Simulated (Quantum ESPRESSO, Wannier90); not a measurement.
# FePt (P4/mmm): Wannier90 run

```xyz
2
Lattice="2.7280 0.0000 0.0000 0.0000 2.7280 0.0000 0.0000 0.0000 3.7374" Properties=species:S:1:pos:R:3 pbc="T T T"
Fe     0.0000     0.0000     0.0000
Pt     1.3640     1.3640     1.8687
```
Starting moments (μB, in the order of the record's atoms Fe Pt): 4.0 0.0.

Cell from Materials Project (mp-2260), symmetrised, no further relaxation. COD (Crystallography Open Database) has an entry of this formula and space group (matched by these alone). Method: PBEsol plane waves in Quantum ESPRESSO 7.5 (PseudoDojo norm-conserving files, 72 Ry, spinors with spin-orbit coupling, ferromagnetic start along z), Bloch states on a 6×6×6 mesh through Γ, Wannier90 4.0.1. Density: 16×16×12 mesh, cold smearing 0.01 Ry. Only the ferromagnetic state was computed; other magnetic orders were not tried.

A tight-binding model is made by disentanglement and projection with no localisation steps (num_iter = 0), so the 36 orbitals stay atom-like: hydrogen-like Fe: s;p;d; Pt: s;p;d, axes along x, y, z; frozen window up to 3.00 eV relative to the Fermi level. It follows pw.x to 8.4 meV rms for states up to 1.0 eV relative to the Fermi level. Matrix elements depend on this choice of orbitals and windows.

Task: What are the on-site energies relative to the Fermi level, and how fast do the hoppings decay?

Result: 
| atom | orbitals | energy (eV) |
|---|---|---|
| Fe1 | s↑ | 6.28 |
| Fe1 | s↓ | 7.13 |
| Fe1 | pz↑ | 12.22 |
| Fe1 | pz↓ | 12.79 |
| Fe1 | px↑ py↑ | 12.07 |
| Fe1 | px↓ py↓ | 12.57 |
| Fe1 | dz2↑ | -3.00 |
| Fe1 | dz2↓ | 0.20 |
| Fe1 | dxz↑ dyz↑ | -2.93 |
| Fe1 | dxz↓ dyz↓ | -0.03 |
| Fe1 | dx2-y2↑ | -2.65 |
| Fe1 | dx2-y2↓ | 0.05 |
| Fe1 | dxy↑ | -2.87 |
| Fe1 | dxy↓ | 0.27 |
| Pt2 | s↑ | 4.51 |
| Pt2 | s↓ | 4.79 |
| Pt2 | pz↑ | 12.73 |
| Pt2 | pz↓ | 12.98 |
| Pt2 | px↑ py↑ | 12.96 |
| Pt2 | px↓ py↓ | 13.12 |
| Pt2 | dz2↑ dxz↑ dyz↑ | -2.76 |
| Pt2 | dz2↓ | -2.49 |
| Pt2 | dxz↓ dyz↓ | -2.51 |
| Pt2 | dx2-y2↑ | -2.91 |
| Pt2 | dx2-y2↓ | -2.61 |
| Pt2 | dxy↑ | -2.79 |
| Pt2 | dxy↓ | -2.56 |

```csv
distance of the centres (Å),largest modulus (eV)
2–3,3.3
3–4,0.22
4–5,0.25
5–6,0.30
6–7,0.088
7–8,0.045
```

Effective spin-orbit constants λ of λ L·S, from the same-site elements px↑–py↑ (λ/2) and dx2-y2↑–dxy↑ (λ), where they are among the larger elements: Pt2 p 1.6 eV.
